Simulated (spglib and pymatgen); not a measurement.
Simulated powder pattern, Cu Kα, λ = 1.54184 Å (kinematic, ideal powder, no thermal factors, no anomalous dispersion; the 14 strongest lines at most, above 1 %, up to 2θ = 90°):

```tsv
2θ (°)	I/Imax (%)
10.33	54
12.82	100
16.63	20
20.75	36
22.07	63
24.28	43
24.33	19
30.32	16
30.62	55
31.57	36
33.44	13
36.23	19
37.83	14
44.76	12
```

Q: Which structure gives this pattern?
A) ZnP4H16(NO8)2, P-1 (No. 2), a = 7.1477 Å, b = 7.4193 Å, c = 7.8386 Å, α = 80.73°, β = 71.09°, γ = 89.75°
B) LiPH3NO3, P-1 (No. 2), a = 5.0783 Å, b = 8.6043 Å, c = 8.9953 Å, α = 100.74°, β = 103.80°, γ = 94.62°
C) Ba2V3P6HO22, P-1 (No. 2), a = 4.9213 Å, b = 8.0335 Å, c = 11.4836 Å, α = 88.70°, β = 89.22°, γ = 87.06°
D) VPH7N2O5, P2₁ (No. 4), a = 6.9077 Å, b = 4.9595 Å, c = 8.5621 Å, α = γ = 90.00°, β = 90.95°

A: D, VPH7N2O5, P2₁ (No. 4), a = 6.9077 Å, b = 4.9595 Å, c = 8.5621 Å, α = γ = 90.00°, β = 90.95°

Other candidates: LiPH3NO3, DFT-relaxed, Materials Project mp-1203183; Ba2V3P6HO22, DFT-relaxed, Materials Project mp-728780; ZnP4H16(NO8)2, DFT-relaxed, Materials Project mp-24267.

Structure: Materials Project mp-758131, relaxed with DFT. (spglib and pymatgen; tolerance 0.01 Å.)
